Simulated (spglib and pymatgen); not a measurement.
# Tm(CuO₂)₂ in C2/c

```cif
data_Cu8O16Tm4
_chemical_formula_sum 'Tm4 Cu8 O16'
_space_group_name_H-M_alt 'C2/c'
_space_group_IT_number 15
_space_group_name_Hall '-C 2yc'
_cell_length_a 7.74474
_cell_length_b 9.49625
_cell_length_c 5.53900
_cell_angle_alpha 90.000
_cell_angle_beta 133.701
_cell_angle_gamma 90.000
loop_
_atom_site_label
_atom_site_type_symbol
_atom_site_symmetry_multiplicity
_atom_site_Wyckoff_symbol
_atom_site_fract_x
_atom_site_fract_y
_atom_site_fract_z
_atom_site_occupancy
Tm1 Tm 4 e 0.00000 0.12487 0.25000 1
Cu1 Cu 4 c 0.25000 0.25000 0.00000 1
Cu2 Cu 4 b 0.00000 0.50000 0.00000 1
O1 O 8 f 0.15501 0.32055 0.20172 1
O2 O 8 f 0.20536 0.07383 0.09625 1
```

Problem. What layers does a cut along (010) meet, and what is the surface unit cell?

Solution. Surface mesh 5.539 Å × 5.602 Å, angle 91.9°, area 31.01 Å². The stacking repeats (up to a lateral shift) every 4.748 Å. Layers (atoms within 0.1 Å grouped), per mesh:

| layer | height (Å) | atoms | gap to next (Å) |
|---|---|---|---|
| 1 | 0.00 | O2 | 0.48 |
| 2 | 0.48 | Tm | 0.52 |
| 3 | 1.00 | O2 | 0.67 |
| 4 | 1.67 | Cu2 | 0.67 |
| 5 | 2.34 | O2 | 0.52 |
| 6 | 2.86 | Tm | 0.48 |
| 7 | 3.35 | O2 | 0.70 |
| 8 | 4.05 | Cu2 | 0.70 |

Structure: Materials Project mp-754220, relaxed with DFT. Worked out with spglib and pymatgen to 0.01 Å.
